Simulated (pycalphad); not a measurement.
Computed with pycalphad from the COST 507 light-alloy database (1999), at 1 atm. The data set is of 1999 and partly superseded. Kinetics are ignored, which matters at the lower temperatures.

Molar enthalpy of Ti-15.2Ta (at.%) in equilibrium (SER reference):

| T (K) | H (kJ/mol) | phases |
|---|---|---|
| 2850 | 112.95 | LIQUID |
| 2700 | 106.13 | LIQUID |
| 2550 | 99.32 | LIQUID |
| 2400 | 92.53 | LIQUID |
| 2250 | 85.76 | LIQUID |
| 2200 | 83.51 | LIQUID |
| 2150 | 81.26 | LIQUID |
| 2100 | 74.85 | LIQUID + BCC_A2 |
| 2050 | 60.23 | BCC_A2 |
| 2000 | 58.33 | BCC_A2 |
| 1950 | 56.47 | BCC_A2 |
| 1800 | 51.10 | BCC_A2 |
| 1650 | 46.01 | BCC_A2 |
| 1500 | 41.17 | BCC_A2 |
| 1350 | 36.54 | BCC_A2 |
| 1200 | 32.07 | BCC_A2 |
| 1050 | 27.71 | BCC_A2 |
| 900 | 19.76 | HCP_A3 + BCC_A2 |
| 750 | 13.59 | HCP_A3 + BCC_A2 |
| 600 | 8.65 | HCP_A3 + BCC_A2 |

Cooling from 2150 K to 2050 K, across the freezing range, releases 21.0 kJ/mol, or 309 J/g. The slope is 45 J/(mol K) in the liquid and 38 J/(mol K) just below the solidus, where it includes any heat of precipitation. Liquidus 2121 K, solidus 2057 K. Changes were sought between steps of 50 K, so a narrower field can be missed.

BCC_A2 is bcc; HCP_A3 is hcp.
